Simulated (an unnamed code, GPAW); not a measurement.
## Ta2NCl2 MXene bilayer, AA in an electric field

How does Ta2NCl2 MXene bilayer, AA screen a perpendicular field?

Method: unnamed-code plane waves; layer without images along its normal, relaxation of atoms and in-plane cell, with D3(BJ) dispersion, in the first sound run; inputs show where later runs differ, in GPAW 26.7.0 and the unnamed code.

Report form: the programs' logs are mostly left out.

## Step 1: Starting point

The cell holds 10 atoms: 4 Cl, 4 Ta and 2 N. Its edges and angles: a = 3.155 Å, b = 3.155 Å, c = 29.218 Å, α = 90.0°, β = 90.0°, γ = 120.0°. Regions: layer 1: Ta2NCl2 MXene, 5 atoms (2 Cl, 2 Ta and 1 N); layer 2: Ta2NCl2 MXene, 5 atoms (2 Cl, 2 Ta and 1 N). Vacuum lies along c.

## Step 2: Relaxing the atoms

Forces are removed first; all later runs use this geometry.

The input, input.yaml:

```yaml
crystal:
  lattice:
    - [3.15458, 0.0, 0.0]
    - [-1.57729, 2.7319464183, 0.0]
    - [0.0, 0.0, 29.2179004546]
  atoms:
    - { symbol: Cl, position: [0.3333333333, 0.6666666667, 0.2395791584] }
    - { symbol: Ta, position: [0.6666666667, 0.3333333333, 0.3006636943], spin: 1.0 }
    - { symbol: "N", position: [0.0, 0.0, 0.3432647438] }
    - { symbol: Ta, position: [0.3333333333, 0.6666666667, 0.3858657932], spin: 1.0 }
    - { symbol: Cl, position: [0.6666666667, 0.3333333333, 0.4469503293] }
    - { symbol: Cl, position: [0.3333333333, 0.6666666667, 0.5530496707] }
    - { symbol: Ta, position: [0.6666666667, 0.3333333333, 0.6141342068], spin: -1.0 }
    - { symbol: "N", position: [0.0, 0.0, 0.6567352562] }
    - { symbol: Ta, position: [0.3333333333, 0.6666666667, 0.6993363057], spin: -1.0 }
    - { symbol: Cl, position: [0.6666666667, 0.3333333333, 0.7604208416] }
  periodic: [true, true, false]
magnetization:
  spin_polarized: true
kpoints:
  mp_grid: { grid: [12, 12, 1] }
hamiltonian:
  xc: pbe
  dispersion: d3bj
scf:
  occupations: { method: fermi_dirac, width: 0.05 }
relax:
  f_tol: 0.01
  max_steps: 90
  cell: {}
```

Started as:

```sh
> dft run input.yaml --threads 4 --pin off --max-ram 8192MiB --backend cpu --events-out ev --progress --plain --runs-dir out
```

Wall time 5.1 min (4 threads of Arm Neoverse V2, shared host); peak memory 1.3 GiB.

Relaxation path:

```csv
step,energy less that of the first step (eV),largest force component (eV/Å),volume (Å³)
1,0.0000,0.4054,467.41
2,-0.1527,0.8711,436.86
3,-0.2403,0.5072,439.25
4,-0.2725,0.1462,435.40
5,-0.2743,0.0118,436.09
6,-0.2749,0.0091,435.08
7,-0.2748,0.0030,435.41
8*,-0.2680,0.0028,435.41
9,-0.2681,0.0010,435.13
10*,-0.2680,0.0010,435.13
```

Relaxation steps marked * repeat the geometry before them on a plane-wave basis chosen anew for their cell, so energy and pressure can jump there.

Forces are held to the 6 operations that the run works with; a distortion that breaks them can't arise in this run.

```csv
cell as run,before,after,change
a (Å),3.155,3.044,-3.5 %
b (Å),3.155,3.044,-3.5 %
```

The atoms that moved most (Å, along periodic axes as changes of fractional coordinates times the final cell, across vacuum about the mean position):

```csv
atom,dx,dy,dz,length
Cl10,0.000,0.000,0.326,0.326
Cl1,0.000,0.000,-0.326,0.326
Ta2,0.000,0.000,-0.262,0.262
Ta9,0.000,0.000,0.262,0.262
N8,0.000,0.000,0.150,0.150
N3,0.000,0.000,-0.150,0.150
Ta4,0.000,0.000,-0.038,0.038
Ta7,0.000,0.000,0.038,0.038
```

Final coordinates:

```cif
data_structure
_symmetry_space_group_name_H-M 'P 1'
_symmetry_Int_Tables_number 1
_cell_length_a 3.0437
_cell_length_b 3.0437
_cell_length_c 54.2358
_cell_angle_alpha 90.000
_cell_angle_beta 90.000
_cell_angle_gamma 120.000
_cell_volume 435.13
loop_
_atom_site_label
_atom_site_type_symbol
_atom_site_fract_x
_atom_site_fract_y
_atom_site_fract_z
_atom_site_occupancy
Cl1 Cl 0.33333 0.66667 0.12306 1
Ta2 Ta 0.66667 0.33333 0.15713 1
N3 N 0.00000 0.00000 0.18216 1
Ta4 Ta 0.33333 0.66667 0.20716 1
Cl5 Cl 0.66667 0.33333 0.24112 1
Cl6 Cl 0.33333 0.66667 0.29760 1
Ta7 Ta 0.66667 0.33333 0.33156 1
N8 N 0.00000 0.00000 0.35656 1
Ta9 Ta 0.33333 0.66667 0.38159 1
Cl10 Cl 0.66667 0.33333 0.41566 1
```

This step gave:

- free energy: -44826.0175 eV
- smearing term TS: 0.03189 eV
- symmetry operations: 6

The relaxation lowered the energy of the cell by 0.268 eV.

## Step 3: The slab's potential

The work function is the vacuum plateau of the electrostatic potential less the Fermi level; a dipole layer lets the two faces have plateaus of their own.

This step: GPAW, PAW setups; slab in vacuum (GPAW 26.7.0).

The cell differs from the one that the last finished run ended in (c 54.236 → 29.870 Å).

The input, run.py:

```python
import json
import numpy as np
from ase import Atoms
from gpaw import GPAW, PW

slab = Atoms(
    ['Cl', 'Ta', 'N', 'Ta', 'Cl', 'Cl', 'Ta', 'N', 'Ta', 'Cl'],
    positions=[
        [-0.00000, 1.75728, 7.00000],
        [1.52185, 0.87864, 8.84817],
        [-0.00000, 0.00000, 10.20568],
        [-0.00000, 1.75728, 11.56162],
        [1.52185, 0.87864, 13.40305],
        [-0.00000, 1.75728, 16.46662],
        [1.52185, 0.87864, 18.30805],
        [0.00000, -0.00000, 19.66399],
        [-0.00000, 1.75728, 21.02150],
        [1.52185, 0.87864, 22.86967]],
    cell=[[3.04371, -0.0, -0.0], [-1.52185, 2.63593, -0.0], [-0.0, -0.0, 29.8697]],
    pbc=[True, True, False],
    magmoms=[0.0, 1.0, 0.0, 1.0, 0.0, -0.0, -1.0, -0.0, -1.0, -0.0])

slab.calc = GPAW(mode=PW(500), xc='PBE', kpts={'size': (12, 12, 1), 'gamma': True},
                 occupations={'name': 'fermi-dirac', 'width': 0.05}, nbands='140%',
                 convergence={'density': 1e-05}, maxiter=200,
                 poissonsolver={'dipolelayer': 'xy'},
                 symmetry={'tolerance': 1e-3}, txt='slab.txt')
result = {}
energy = slab.get_potential_energy()
fermi = slab.calc.get_fermi_level()
v = slab.calc.get_electrostatic_potential().mean((0, 1)) - fermi
n = slab.calc.get_pseudo_density().mean((0, 1))
L = slab.cell[2, 2]
z = np.arange(len(v)) * L / len(v)
low, high = slab.positions[:, 2].min(), slab.positions[:, 2].max()
below, above = np.interp([low - 4.8, high + 4.8], z, v)
slopes = [np.interp(x, z, np.gradient(v, z)) for x in (low - 4.8, high + 4.8)]
eps = np.array([[slab.calc.get_eigenvalues(k, s) for k in range(len(slab.calc.get_ibz_k_points()))]
                for s in range(slab.calc.get_number_of_spins())]) - fermi
top, bottom = eps[eps < 0].max(), eps[eps > 0].min()
dipole = slab.get_dipole_moment()[2]
print(f'energy {energy:.4f} eV, Fermi level {fermi:.4f} eV, dipole {dipole:.5f} e A')
print(f'potential 4.8 A off the faces, from the Fermi level: lower {below:.4f} eV, upper {above:.4f} eV')
print(f'slope of the potential there: lower {slopes[0]:.5f}, upper {slopes[1]:.5f} eV/A')
print(f'nearest levels on the mesh: {top:.4f} and {bottom:.4f} eV')
print('magnetic moment', round(slab.get_magnetic_moment(), 3))
result.update(energy=energy, fermi=fermi, dipole=dipole, below=below, above=above, slopes=slopes, edges=[top, bottom],
              z=z.tolist(), v=v.tolist(), n=n.tolist(), positions=slab.positions.tolist(),
              forces=slab.get_forces(apply_constraint=False).tolist(), moments=slab.get_magnetic_moments().tolist())
json.dump(result, open('result.json', 'w'))
```

Started as:

```sh
> OMP_NUM_THREADS=1 OPENBLAS_NUM_THREADS=1 python run.py
```

This step gave:

| Property | Result |
| --- | --- |
| dipole along the normal | 1.97e-5 e·Å |
| levels nearest the Fermi level on the mesh | -0.01700, 0.02423 eV from the Fermi level |
| upper work function | 3.611 eV |
| lower work function | 3.611 eV |
| sum of the site moments | 0 μB |

The electrostatic potential energy of an electron (without an applied field's), less the Fermi level, planar mean oscillates, so the rows of the table below give means over windows of 1 Å about each position, cut where the curve ends. Its maxima inside the range that stand out by 2 % of the span (Å: eV): 7.7: -5.20, 9.8: -8.10, 10.6: -8.00, 12.6: -5.28, 14.9: 2.90, 17.3: -5.28, 19.2: -8.00, 20.2: -8.05, 22.1: -5.20. Its minima: 7.0: -22.5, 8.9: -26.1, 10.2: -14.3, 11.6: -26.1, 13.4: -22.4, 16.4: -22.4, 18.3: -26.1, 19.7: -14.3, 21.0: -26.1, 22.9: -22.5.

The electrostatic potential energy of an electron (without an applied field's), less the Fermi level, planar mean by z; means over each step:

```csv
z (Å),"electrostatic potential energy of an electron (without an applied field's), less the Fermi level, planar mean (eV)"
0,3.61
1,3.61
2,3.61
3,3.61
4,3.60
5,3.50
6,0.687
7,-15.7
8,-9.29
9,-21.0
10,-10.9
11,-14.8
12,-16.7
13,-12.7
14,-6.09
15,2.53
16,-9.17
17,-10.8
18,-19.0
19,-13.0
20,-11.1
21,-21.6
22,-8.36
23,-15.0
24,1.71
25,3.53
26,3.61
27,3.61
28,3.61
29,3.61
```

The pseudo valence density, planar mean oscillates, so the rows of the table below give means over windows of 1.49 Å about each position, cut where the curve ends. Its maxima inside the range that stand out by 2 % of the span (Å: e/Å³): 7.3: 0.625, 8.8: 1.45, 10.3: 0.740, 11.6: 1.48, 13.1: 0.620, 16.8: 0.620, 18.3: 1.48, 19.6: 0.740, 21.1: 1.45, 22.6: 0.625. Its minima: 8.0: 0.372, 9.5: 0.564, 10.8: 0.549, 12.5: 0.368, 14.9: 0.0381, 17.4: 0.368, 19.0: 0.549, 20.3: 0.564, 21.8: 0.372.

Table of pseudo valence density, planar mean by z; means over each step:

```csv
z (Å),"pseudo valence density, planar mean (e/Å³)"
2.23,3.2e-6
3.72,1.7e-4
5.21,0.0212
6.70,0.456
8.19,0.739
9.68,0.775
11.17,0.943
12.66,0.534
14.15,0.295
15.64,0.270
17.13,0.521
18.62,0.952
20.11,0.746
21.60,0.774
23.09,0.474
24.58,0.0276
26.07,2.2e-4
27.56,3.8e-6
```

Force by atom:

```csv
atom,x (eV/Å),y (eV/Å),z (eV/Å),size
Cl1,0.000,0.000,-0.130,0.130
Ta2,0.000,0.000,-0.124,0.124
N3,0.000,0.000,0.011,0.011
Ta4,0.000,0.000,0.046,0.046
Cl5,0.000,0.000,0.028,0.028
Cl6,0.000,0.000,-0.028,0.028
Ta7,0.000,0.000,-0.045,0.045
N8,0.000,0.000,-0.011,0.011
Ta9,0.000,0.000,0.124,0.124
Cl10,0.000,0.000,0.130,0.130
```

The potential is flat to 3.2e-4 eV/Å where it is read, so the vacuum is wide enough. The geometry is the other program's minimum (found with a dispersion term); here the largest force on a free atom is 0.13 eV/Å.

## Step 4: Field on

A uniform field along the normal polarises the slab; the atoms stay fixed, so this is the electronic response alone.

run.py: that of step 3 with these lines changed.

```diff
@@ -4,2 +4,3 @@
 from gpaw import GPAW, PW
+from gpaw.external import ConstantElectricField
 
@@ -26,2 +27,3 @@
                  poissonsolver={'dipolelayer': 'xy'},
+                 external=ConstantElectricField(-0.2, [0, 0, 1]),
                  symmetry={'tolerance': 1e-3}, txt='slab.txt')
```

This step gave:

```
dipole along the normal                                         : -0.1566 e·Å
levels nearest the Fermi level on the mesh                      : -0.01064, 0.02411 eV from the Fermi level
potential below the slab, the applied field's own ramp left out : 1.849 eV from the Fermi level
potential above the slab, the applied field's own ramp left out : 5.381 eV from the Fermi level
```

The electrostatic potential energy of an electron (without an applied field's), less the Fermi level, planar mean oscillates, so the rows of the table below give means over windows of 1 Å about each position, cut where the curve ends. Its maxima inside the range that stand out by 2 % of the span (Å: eV): 7.7: -6.62, 9.8: -9.12, 10.6: -8.86, 12.6: -5.75, 14.9: 2.90, 17.3: -4.82, 19.2: -7.15, 20.2: -7.00, 22.1: -3.79, 28.7: 5.38. Its minima: 7.0: -24.1, 8.9: -27.3, 10.2: -15.3, 11.6: -26.8, 13.4: -22.7, 16.4: -22.1, 18.3: -25.4, 19.7: -13.4, 21.0: -24.8, 22.9: -21.0.

Electrostatic potential energy of an electron (without an applied field's), less the Fermi level, planar mean against z; means over each step:

z (Å), electrostatic potential energy of an electron (without an applied field's), less the Fermi level, planar mean (eV) and a bar from the least value:
```
        0        2.5 ###########################
        1        1.8 ##########################
        2        1.8 ##########################
        3        1.8 ##########################
        4        1.8 ##########################
        5        1.7 ##########################
        6       -1.0 #######################
        7      -17.3 #####
        8      -10.7 #############
        9      -22.2 
       10      -11.9 ###########
       11      -15.6 #######
       12      -17.3 #####
       13      -13.1 ##########
       14       -6.3 #################
       15        2.5 ###########################
       16       -9.0 ##############
       17      -10.3 #############
       18      -18.4 ####
       19      -12.1 ###########
       20      -10.1 #############
       21      -20.4 ##
       22       -7.0 #################
       23      -13.4 ##########
       24        3.4 ############################
       25        5.3 ##############################
       26        5.4 ##############################
       27        5.4 ##############################
       28        5.4 ##############################
       29        5.4 ##############################
```

Force by atom:

```csv
atom,x (eV/Å),y (eV/Å),z (eV/Å),size
Cl1,0.000,0.000,-0.104,0.104
Ta2,0.000,0.000,-0.153,0.153
N3,0.000,0.000,0.012,0.012
Ta4,0.000,0.000,0.046,0.046
Cl5,0.000,0.000,0.029,0.029
Cl6,0.000,0.000,-0.028,0.028
Ta7,0.000,0.000,-0.045,0.045
N8,0.000,0.000,-0.009,0.009
Ta9,0.000,0.000,0.096,0.096
Cl10,0.000,0.000,0.158,0.158
```

The dipole is now -0.157 e Å, against 2.0e-5 in the run without a field.

## Step 5: In a field

run.py: that of step 4 with these lines changed.

```diff
@@ -27,3 +27,3 @@
                  poissonsolver={'dipolelayer': 'xy'},
-                 external=ConstantElectricField(-0.2, [0, 0, 1]),
+                 external=ConstantElectricField(-0.1, [0, 0, 1]),
                  symmetry={'tolerance': 1e-3}, txt='slab.txt')
```

This step gave:

```
dipole along the normal                                         : -0.07825 e·Å
levels nearest the Fermi level on the mesh                      : -0.01351, 0.02420 eV from the Fermi level
potential below the slab, the applied field's own ramp left out : 2.730 eV from the Fermi level
potential above the slab, the applied field's own ramp left out : 4.495 eV from the Fermi level
```

The electrostatic potential energy of an electron (without an applied field's), less the Fermi level, planar mean oscillates, so the rows of the table below give means over windows of 1 Å about each position, cut where the curve ends. Its maxima inside the range that stand out by 2 % of the span (Å: eV): 7.7: -5.91, 9.8: -8.61, 10.6: -8.43, 12.6: -5.52, 14.9: 2.90, 17.3: -5.05, 19.2: -7.57, 20.2: -7.52, 22.1: -4.50, 29.1: 4.50. Its minima: 7.0: -23.3, 8.9: -26.7, 10.2: -14.8, 11.6: -26.4, 13.4: -22.5, 16.4: -22.2, 18.3: -25.8, 19.7: -13.9, 21.0: -25.5, 22.9: -21.8.

Electrostatic potential energy of an electron (without an applied field's), less the Fermi level, planar mean against z; means over each step:

```csv
z (Å),"electrostatic potential energy of an electron (without an applied field's), less the Fermi level, planar mean (eV)"
0,3.06
1,2.73
2,2.73
3,2.73
4,2.72
5,2.62
6,-0.164
7,-16.5
8,-9.98
9,-21.6
10,-11.4
11,-15.2
12,-17.0
13,-12.9
14,-6.18
15,2.53
16,-9.06
17,-10.5
18,-18.7
19,-12.6
20,-10.6
21,-21.0
22,-7.66
23,-14.2
24,2.57
25,4.41
26,4.49
27,4.49
28,4.49
29,4.49
```

Force by atom:

```csv
atom,x (eV/Å),y (eV/Å),z (eV/Å),size
Cl1,0.000,0.000,-0.117,0.117
Ta2,0.000,0.000,-0.139,0.139
N3,0.000,0.000,0.011,0.011
Ta4,0.000,0.000,0.045,0.045
Cl5,0.000,0.000,0.028,0.028
Cl6,0.000,0.000,-0.028,0.028
Ta7,0.000,0.000,-0.045,0.045
N8,0.000,0.000,-0.011,0.011
Ta9,0.000,0.000,0.109,0.109
Cl10,0.000,0.000,0.144,0.144
```

The dipole is now -0.0782 e Å, against 2.0e-5 in the run without a field.

## Step 6: Field on

run.py: that of step 5 with these lines changed.

```diff
@@ -27,3 +27,3 @@
                  poissonsolver={'dipolelayer': 'xy'},
-                 external=ConstantElectricField(-0.1, [0, 0, 1]),
+                 external=ConstantElectricField(-0.05, [0, 0, 1]),
                  symmetry={'tolerance': 1e-3}, txt='slab.txt')
```

## Step 7: Field on

run.py: that of step 6 with these lines changed.

```diff
@@ -27,3 +27,3 @@
                  poissonsolver={'dipolelayer': 'xy'},
-                 external=ConstantElectricField(-0.05, [0, 0, 1]),
+                 external=ConstantElectricField(0.05, [0, 0, 1]),
                  symmetry={'tolerance': 1e-3}, txt='slab.txt')
```

## Step 8: Field on

run.py: that of step 7 with these lines changed.

```diff
@@ -27,3 +27,3 @@
                  poissonsolver={'dipolelayer': 'xy'},
-                 external=ConstantElectricField(0.05, [0, 0, 1]),
+                 external=ConstantElectricField(0.1, [0, 0, 1]),
                  symmetry={'tolerance': 1e-3}, txt='slab.txt')
```

The dipole is now 0.0783 e Å, against 2.0e-5 in the run without a field.

## Step 9: Field on

run.py: that of step 8 with these lines changed.

```diff
@@ -27,3 +27,3 @@
                  poissonsolver={'dipolelayer': 'xy'},
-                 external=ConstantElectricField(0.1, [0, 0, 1]),
+                 external=ConstantElectricField(0.2, [0, 0, 1]),
                  symmetry={'tolerance': 1e-3}, txt='slab.txt')
```

[end of part 1 of 2]

[Logs are printed without paths, hosts, clocks, repeated set-up lines and the standing remarks that a program may print on its own settings, such as how far it seeks lower states.]

[Hosts, paths, dates, database ids (printed as entryN), source tags and the programs' standing remarks are cut or masked in the printed files.]
